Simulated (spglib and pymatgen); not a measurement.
This cell was written in a non-standard basis with a shifted origin.

```
Ce2NiPt
1.0
   -5.29158    -0.64534     2.22089
    2.40166     3.91560     3.53394
    0.74238     3.74191    -0.46998
Ce Ni Pt
2 1 1
Cartesian
 -0.13520   5.49407   4.18450
  0.87441   2.98567   1.52538
 -1.82699   3.65856   2.61568
 -2.64893   4.15679   5.28423
```

Find the space group, the conventional cell and the occupied Wyckoff positions.

Orthorhombic, point group mm2, Pearson symbol oS8; the primitive cell holds 4 atoms. Sites, in one of the equivalent choices of origin:

Space group Amm2 (No. 38); a = 4.3376 Å, b = 3.8437 Å, c = 10.8915 Å, α = β = γ = 90.00°

```csv
atom,site,symmetry,x,y,z
Ce,2a,mm2,0.0000,0.0000,0.8604
Ce,2b,mm2,0.5000,0.5000,0.6358
Ni,2a,mm2,0.0000,0.0000,0.5859
Pt,2b,mm2,0.5000,0.5000,0.9180
```

Structure: Materials Project mp-1226780, relaxed with DFT. By spglib and pymatgen, symprec 0.01 Å.
